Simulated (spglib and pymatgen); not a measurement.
## Tb2CoGe6 in Amm2

Space group Amm2 (No. 38); a = 4.070 Å, b = 3.996 Å, c = 21.527 Å, α = 90.00°, β = 90.00°, γ = 90.00°

```tsv
atom	site	symmetry	x	y	z
Tb	2b	mm2	0.5000	0.5000	0.2776
Tb	2b	mm2	0.5000	0.5000	0.6132
Co	2a	mm2	0.0000	0.0000	0.5548
Ge	2b	mm2	0.5000	0.5000	0.0001
Ge	2b	mm2	0.5000	0.5000	0.8840
Ge	2a	mm2	0.0000	0.0000	0.9992
Ge	2a	mm2	0.0000	0.0000	0.8821
Ge	2a	mm2	0.0000	0.0000	0.6611
Ge	2a	mm2	0.0000	0.0000	0.2349
```

### Question
What layers does a cut along (110) meet, and what is the surface unit cell?

### Answer
Surface mesh 5.703 Å × 21.527 Å, angle 90.0°, area 122.78 Å². The stacking repeats (up to a lateral shift) every 1.426 Å. Layers (atoms within 0.1 Å grouped), per mesh:

```csv
layer,height (Å),atoms,gap to next (Å)
1,0.00,Ge6 Tb2 Co,1.43
```

Coordinates from mp-1207154 of the Materials Project (computed, not measured). Analysis: spglib and pymatgen, 0.01 Å.
